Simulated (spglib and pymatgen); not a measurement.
This cell was written in a non-standard basis with a shifted origin.

```cif
data_Ni4Si8Tb12
_chemical_formula_sum 'Ni4 Si8 Tb12'
_space_group_name_H-M_alt 'P 1'
_space_group_IT_number 1
_cell_length_a 11.98588
_cell_length_b 16.49552
_cell_length_c 11.24795
_cell_angle_alpha 132.991
_cell_angle_beta 159.790
_cell_angle_gamma 56.414
loop_
_space_group_symop_operation_xyz
  'x, y, z'
loop_
_atom_site_label
_atom_site_type_symbol
_atom_site_fract_x
_atom_site_fract_y
_atom_site_fract_z
_atom_site_occupancy
Ni1 Ni 0.04265 0.58933 0.37277 1
Ni2 Ni 0.54265 0.08933 0.60647 1
Ni3 Ni 0.78511 0.83179 0.85769 1
Ni4 Ni 0.28511 0.33179 0.09139 1
Si1 Si 0.88792 0.43460 0.74464 1
Si2 Si 0.93984 0.98652 0.84848 1
Si3 Si 0.71716 0.26384 0.08356 1
Si4 Si 0.38792 0.93460 0.61568 1
Si5 Si 0.43984 0.48652 0.71952 1
Si6 Si 0.61060 0.65728 0.38060 1
Si7 Si 0.21716 0.76384 0.59372 1
Si8 Si 0.11060 0.15728 0.87044 1
Tb1 Tb 0.85616 0.90284 0.24192 1
Tb2 Tb 0.12773 0.67441 0.10719 1
Tb3 Tb 0.79535 0.34203 0.80513 1
Tb4 Tb 0.47160 0.01828 0.22224 1
Tb5 Tb 0.97160 0.51828 0.47280 1
Tb6 Tb 0.29535 0.84203 0.18491 1
Tb7 Tb 0.53241 0.57909 0.65903 1
Tb8 Tb 0.62773 0.17441 0.21237 1
Tb9 Tb 0.20003 0.24671 0.35697 1
Tb10 Tb 0.03241 0.07909 0.27925 1
Tb11 Tb 0.70003 0.74671 0.25179 1
Tb12 Tb 0.35616 0.40284 0.99136 1
```

Q: Determine the space group and list the independent atoms.

A: Orthorhombic, point group mmm, Pearson symbol oP24; the primitive cell holds 24 atoms. Sites, in one of the equivalent choices of origin:

Space group Pnma (No. 62); a = 11.3332 Å, b = 4.1406 Å, c = 11.2479 Å, α = β = γ = 90.00°

```tsv
atom	site	symmetry	x	y	z
Tb	4c	.m.	0.3815	0.2500	0.4399
Tb	4c	.m.	0.0577	0.2500	0.3753
Tb	4c	.m.	0.2138	0.2500	0.6974
Si	4c	.m.	0.0260	0.7500	0.1855
Si	4c	.m.	0.3033	0.2500	0.0051
Ni	4c	.m.	0.1288	0.2500	0.1331
```

Coordinates from mp-1190904 of the Materials Project (computed, not measured). By spglib and pymatgen, symprec 0.01 Å.
